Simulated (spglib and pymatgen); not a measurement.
```yaml
crystal:
  lattice:
    - [0.00000, 4.88208, 4.88208]
    - [4.88208, 0.00000, 4.88208]
    - [4.88208, 4.88208, 0.00000]
  atoms:
    - { symbol: H, position: [0.68944, 0.68944, 0.93168] }
    - { symbol: H, position: [0.31056, 0.31056, 0.06832] }
    - { symbol: H, position: [0.31056, 0.06832, 0.31056] }
    - { symbol: H, position: [0.68944, 0.93168, 0.68944] }
    - { symbol: H, position: [0.68944, 0.68944, 0.68944] }
    - { symbol: H, position: [0.31056, 0.31056, 0.31056] }
    - { symbol: H, position: [0.06832, 0.31056, 0.31056] }
    - { symbol: H, position: [0.93168, 0.68944, 0.68944] }
    - { symbol: Pd, position: [0.00000, 0.00000, 0.00000] }
    - { symbol: N, position: [0.75000, 0.75000, 0.75000] }
    - { symbol: N, position: [0.25000, 0.25000, 0.25000] }
    - { symbol: Cl, position: [0.76174, 0.76174, 0.23826] }
    - { symbol: Cl, position: [0.23826, 0.23826, 0.76174] }
    - { symbol: Cl, position: [0.23826, 0.76174, 0.76174] }
    - { symbol: Cl, position: [0.76174, 0.23826, 0.23826] }
    - { symbol: Cl, position: [0.76174, 0.23826, 0.76174] }
    - { symbol: Cl, position: [0.23826, 0.76174, 0.23826] }
```

Problem. Compute the reciprocal basis b1, b2, b3 (a_i·b_j = 2π δ_ij).

Solution. rows in 1/Å:
```
-0.6435   0.6435   0.6435
 0.6435  -0.6435   0.6435
 0.6435   0.6435  -0.6435
```

Zone volume 1.066 Å⁻³.

Problem. How many irreducible k-points remain of a Γ-centred 4×4×4 mesh, with time reversal?

Solution. 8 of 64.

Problem. Which high-symmetry points and path would a band plot use?

Solution. Several could match; the one computed here: the path of Hinuma et al. (seekpath, lattice type cF2): Γ–X, X–U, K–Γ, Γ–L, L–W, W–X.

```csv
point,k1,k2,k3
Γ,0.0000,0.0000,0.0000
X,0.5000,0.0000,0.5000
U,0.6250,0.2500,0.6250
K,0.3750,0.3750,0.7500
L,0.5000,0.5000,0.5000
W,0.5000,0.2500,0.7500
```

Coordinates from mp-643397 of the Materials Project (computed, not measured). Analysis: spglib and pymatgen, 0.01 Å.
